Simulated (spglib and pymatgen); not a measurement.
Space group Fm-3m (No. 225); a = b = c = 9.1579 Å, α = β = γ = 90.00°

```tsv
atom	site	symmetry	x	y	z
Cs	8c	-43m	0.2500	0.2500	0.2500
Na	4b	m-3m	0.5000	0.5000	0.5000
Nd	4a	m-3m	0.0000	0.0000	0.0000
F	24e	4m.m	0.0000	0.0000	0.2485
```

Task: How many optical modes are there at Γ, of which symmetry, and which show in IR and Raman spectra?

Result: Point group m-3m, 10 atoms in the primitive cell, 30 modes. Γ = A1g + Eg + T1g + 2T2g + 5T1u + T2u. Acoustic: T1u. IR active: 4T1u. Raman active: A1g + Eg + 2T2g. Silent: T1g + T2u. (Labels as in phonopy's character tables, standard setting.)

The structure is the DFT-relaxed one (GGA, GGA+U or r2SCAN) of Materials Project entry mp-1110981. Analysis: spglib and pymatgen, 0.01 Å.
